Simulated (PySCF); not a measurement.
Gas-phase reaction: InI3 + 2 Cl2 = InCl + 3 ICl

Method: PySCF energies plus ideal-gas RRHO corrections (1 bar). † marks an energy on the PBE0/def2-TZVP geometry and frequencies. CCSD(T) freezes the core. All species are closed-shell singlets. I, In: scalar-relativistic def2 core potential, no spin-orbit coupling. CCSD(T) isn't extrapolated to the basis-set limit.

ωB97X-V/def2-TZVP† gives ΔH°(298 K) = 107 kJ.

### Question
What do ωB97M-V/def2-TZVP†, CCSD(T)/def2-SVP†, PBE0/def2-QZVP† give?

### Answer
ωB97M-V/def2-TZVP†: 101 kJ; CCSD(T)/def2-SVP†: 138 kJ; PBE0/def2-QZVP†: 96 kJ. For scale, ΔH°(298 K) is 107 kJ at this level, 101 kJ at ωB97M-V/def2-TZVP†, and runs from 32 to 166 kJ over the 18 levels computed.
